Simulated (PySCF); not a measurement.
CH6O2Si2, SMILES O=C(O)[SiH2][SiH3].

Geometry optimised at PBE-D3(BJ)/def2-SVP. The values are those of a single conformer.

The numbers are results of PBE-D3(BJ)/def2-SVP (PySCF), not measurements.

Frequencies are harmonic and unscaled.

```tsv
mode	ν (cm⁻¹)	IR (km/mol)	moving atoms (share of kinetic energy)
1	4	1.3	O 63 %, Si 24 %, H 12 %
2	89	0.6	Si 46 %, O 38 %, H 14 %
3	120	0.0	H 95 %
4	257	4.0	O 59 %, C 17 %, Si 15 %, H 9 %
5	297	4.2	H 86 %
6	384	20.2	Si 52 %, O 26 %, H 20 %
7	407	13.9	H 67 %, C 27 %
8	445	8.6	Si 66 %, O 18 %, H 16 %
9	504	7.8	H 69 %, Si 26 %
10	579	8.3	H 68 %, Si 19 %, C 12 %
11	669	57.6	O 46 %, H 29 %, C 20 %
12	678	94.1	H 91 %
13	737	208.0	H 80 %, Si 16 %
14	740	11.8	H 53 %, C 36 %, O 10 %
15	831	135.3	H 90 %, Si 10 %
16	881	12.8	H 96 %
17	903	53.3	H 97 %
18	904	32.0	H 98 %
19	1100	203.8	O 48 %, C 28 %, H 23 %
20	1260	12.0	H 46 %, C 40 %, O 14 %
21	1771	229.5	C 60 %, O 38 %
22	2152	72.3	H 98 %
23	2165	15.8	H 98 %
24	2170	96.9	H 96 %
25	2171	0.3	H 96 %
26	2181	135.2	H 96 %
27	3540	27.0	H 94 %
```
